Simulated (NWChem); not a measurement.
Species: CH₄GeN₂O; SMILES [NH2][Ge@@H]1[N]=C[O]1

```xyz
9

N     -0.0230     1.7994    -0.7445
Ge     0.0337     0.3686     0.3218
N      1.1544    -1.0487    -0.1604
C      0.0719    -1.7307    -0.3204
O     -1.0990    -1.1226    -0.1196
H     -0.5707     2.6143    -0.4957
H      0.0895     1.6906    -1.7457
H     -0.1945     0.8026     1.7712
H      0.0377    -2.7937    -0.6129
```
Atoms are numbered in this order, from 1.

Computed with NWChem. Pople sets run with spherical d functions. Medium grid unless said otherwise, to which SCAN and Minnesota functionals are sensitive. Geometry: optimised at PBE0/def2-SVP. Hybrids' shares of exact exchange are those that their runs print; pure functionals count as 0. The functionals differ in more than this share.

```csv
row,share of exact exchange,highest occupied level (eV)
PBE/6-31G*,0.00,-5.60
BLYP/6-31G*,0.00,-5.44
TPSSh/6-31G*,0.10,withheld
B3LYP/6-31G*,0.20,-6.85
r2SCAN0/6-31G*,0.25,-7.40
M06/6-31G*,0.27,-7.20
MPW1K/6-31G*,0.43,-8.29
```

Task: Fit a straight line of the last column on the one before it, predict the withheld value, and compare with the run.

Result: 
1. Means of the 6 shown rows: x = 0.192, y = -6.797. Slope Σ(x − x̄)(y − ȳ)/Σ(x − x̄)² = -0.9125/0.1399 = -6.524; intercept -5.546.
2. The shown rows scatter about the line by 0.115 (root mean square); the largest residual is -0.22, at r2SCAN0/6-31G*.
3. At x = 0.10 (TPSSh/6-31G*; inside the shown range) the line gives -6.20.
4. The run gives -6.33, -0.13 from the line, 1.1 times the scatter.
